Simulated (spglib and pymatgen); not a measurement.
```cif
data_Cs12F24Tb4
_chemical_formula_sum 'Cs12 Tb4 F24'
_space_group_name_H-M_alt 'Fm-3m'
_space_group_IT_number 225
_space_group_name_Hall '-F 4 2 3'
_cell_length_a 9.94250
_cell_length_b 9.94250
_cell_length_c 9.94250
_cell_angle_alpha 90.000
_cell_angle_beta 90.000
_cell_angle_gamma 90.000
loop_
_atom_site_label
_atom_site_type_symbol
_atom_site_symmetry_multiplicity
_atom_site_Wyckoff_symbol
_atom_site_fract_x
_atom_site_fract_y
_atom_site_fract_z
_atom_site_occupancy
Cs1 Cs 4 b 0.50000 0.50000 0.50000 1
Cs2 Cs 8 c 0.25000 0.25000 0.25000 1
Tb1 Tb 4 a 0.00000 0.00000 0.00000 1
F1 F 24 e 0.00000 0.00000 0.21897 1
```

Question: Which lines does a powder of this crystal give with Ag Kα radiation (λ = 0.560885 Å)?

Answer: Simulated powder pattern, Ag Kα, λ = 0.560885 Å (kinematic, ideal powder, no thermal factors, no anomalous dispersion; the 30 strongest lines at most, above 1 %, up to 2θ = 30°):

```
2θ (°)  d (Å)  I/Imax (%)          hkl
------  -----  ----------  -----------
5.60    5.740         2.0        (111)
6.47    4.971         2.2        (200)
9.15    3.515         100        (220)
11.21   2.870         1.1        (222)
12.96   2.486          34        (400)
15.89   2.030          47        (422)
18.36   1.758          25        (440)
20.55   1.572          26        (620)
22.54   1.435         8.6        (444)
24.37   1.329          30        (642)
26.08   1.243         4.0        (800)
27.70   1.172          14  (822)+(660)
29.23   1.112          11        (840)
```

The structure is the DFT-relaxed one (GGA, GGA+U or r2SCAN) of Materials Project entry mp-696965. Analysis: spglib and pymatgen, 0.01 Å.
